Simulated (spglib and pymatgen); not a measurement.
Ba3Bi2RuO9 in P-1

Space group P-1 (No. 2); a = 6.110 Å, b = 8.672 Å, c = 10.556 Å, α = 66.23°, β = 73.40°, γ = 89.73°

| atom | site | symmetry | x | y | z |
|---|---|---|---|---|---|
| Ba | 2i | 1 | 0.8269 | 0.0739 | 0.3406 |
| Ba | 2i | 1 | 0.4985 | 0.7549 | 0.0031 |
| Ba | 2i | 1 | 0.1677 | 0.4129 | 0.6626 |
| Bi | 2i | 1 | 0.3313 | 0.3319 | 0.3362 |
| Bi | 1a | -1 | 0.0000 | 0.0000 | 0.0000 |
| Bi | 1c | -1 | 0.0000 | 0.5000 | 0.0000 |
| Ru | 2i | 1 | 0.3338 | 0.8340 | 0.3320 |
| O | 2i | 1 | 0.1187 | 0.3759 | 0.1864 |
| O | 2i | 1 | 0.2175 | 0.9478 | 0.1609 |
| O | 2i | 1 | 0.5498 | 0.2788 | 0.4985 |
| O | 2i | 1 | 0.0179 | 0.7325 | 0.0233 |
| O | 2i | 1 | 0.3510 | 0.0507 | 0.3563 |
| O | 2i | 1 | 0.3157 | 0.6129 | 0.3144 |
| O | 2i | 1 | 0.6491 | 0.4298 | 0.1434 |
| O | 2i | 1 | 0.0098 | 0.7709 | 0.4629 |
| O | 2i | 1 | 0.3418 | 0.1009 | 0.8038 |

Question: List all atoms of the conventional cell.

Answer: 30 atoms, in fractional coordinates:

```json
[
 {"atom": "Ba", "x": "0.1731", "y": "0.9261", "z": "0.6594"},
 {"atom": "Ba", "x": "0.8269", "y": "0.0739", "z": "0.3406"},
 {"atom": "Ba", "x": "0.4985", "y": "0.7549", "z": "0.0031"},
 {"atom": "Ba", "x": "0.5015", "y": "0.2451", "z": "0.9969"},
 {"atom": "Ba", "x": "0.1677", "y": "0.4129", "z": "0.6626"},
 {"atom": "Ba", "x": "0.8323", "y": "0.5871", "z": "0.3374"},
 {"atom": "Bi", "x": "0.3313", "y": "0.3319", "z": "0.3362"},
 {"atom": "Bi", "x": "0.6687", "y": "0.6681", "z": "0.6638"},
 {"atom": "Bi", "x": "0.0000", "y": "0.0000", "z": "0.0000"},
 {"atom": "Bi", "x": "0.0000", "y": "0.5000", "z": "0.0000"},
 {"atom": "Ru", "x": "0.3338", "y": "0.8340", "z": "0.3320"},
 {"atom": "Ru", "x": "0.6662", "y": "0.1660", "z": "0.6680"},
 {"atom": "O", "x": "0.1187", "y": "0.3759", "z": "0.1864"},
 {"atom": "O", "x": "0.8813", "y": "0.6241", "z": "0.8136"},
 {"atom": "O", "x": "0.2175", "y": "0.9478", "z": "0.1609"},
 {"atom": "O", "x": "0.7825", "y": "0.0522", "z": "0.8391"},
 {"atom": "O", "x": "0.4502", "y": "0.7212", "z": "0.5015"},
 {"atom": "O", "x": "0.5498", "y": "0.2788", "z": "0.4985"},
 {"atom": "O", "x": "0.0179", "y": "0.7325", "z": "0.0233"},
 {"atom": "O", "x": "0.9821", "y": "0.2675", "z": "0.9767"},
 {"atom": "O", "x": "0.3510", "y": "0.0507", "z": "0.3563"},
 {"atom": "O", "x": "0.6490", "y": "0.9493", "z": "0.6437"},
 {"atom": "O", "x": "0.3157", "y": "0.6129", "z": "0.3144"},
 {"atom": "O", "x": "0.6843", "y": "0.3871", "z": "0.6856"},
 {"atom": "O", "x": "0.3509", "y": "0.5702", "z": "0.8566"},
 {"atom": "O", "x": "0.6491", "y": "0.4298", "z": "0.1434"},
 {"atom": "O", "x": "0.0098", "y": "0.7709", "z": "0.4629"},
 {"atom": "O", "x": "0.9902", "y": "0.2291", "z": "0.5371"},
 {"atom": "O", "x": "0.3418", "y": "0.1009", "z": "0.8038"},
 {"atom": "O", "x": "0.6582", "y": "0.8991", "z": "0.1962"}
]
```

Coordinates from mp-1228299 of the Materials Project (computed, not measured). (spglib and pymatgen; tolerance 0.01 Å.)
